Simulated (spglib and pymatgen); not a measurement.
This cell was written in a non-standard basis with a shifted origin.

```
LaScSi
1.0
   -1.25561    -7.99128    -6.94556
   -3.67351    -1.28414    -1.95097
   -5.84499    15.79969     0.60615
La Sc Si
4 4 4
Direct
  0.17774   0.78194   0.57970
  0.17774   0.28194   0.07970
  0.82396   0.81261   0.25659
  0.82396   0.31261   0.75659
  0.50085   0.29727   0.91815
  0.00085   0.54727   0.66815
  0.50085   0.79727   0.41815
  0.00085   0.04727   0.16815
  0.38276   0.47441   0.47719
  0.61894   0.12014   0.35910
  0.38276   0.97441   0.97719
  0.61894   0.62014   0.85910
```

Q: What is the symmetry of this crystal? Give space group, standard cell and sites.

A: Tetragonal, point group 4/mmm, Pearson symbol tI12; the primitive cell holds 6 atoms. Sites, in one of the equivalent choices of origin:

Space group I4/mmm (No. 139); a = 4.3532 Å, b = 4.3532 Å, c = 16.2853 Å, α = 90.00°, β = 90.00°, γ = 90.00°

```json
[
 {"atom": "La", "site": "4e", "symmetry": "4mm", "x": "0.0000", "y": "0.0000", "z": "0.3231"},
 {"atom": "Sc", "site": "4c", "symmetry": "mmm.", "x": "0.0000", "y": "0.5000", "z": "0.0000"},
 {"atom": "Si", "site": "4e", "symmetry": "4mm", "x": "0.0000", "y": "0.0000", "z": "0.1181"}
]
```

Coordinates from mp-1024951 of the Materials Project (computed, not measured). Analysis: spglib and pymatgen, 0.01 Å.
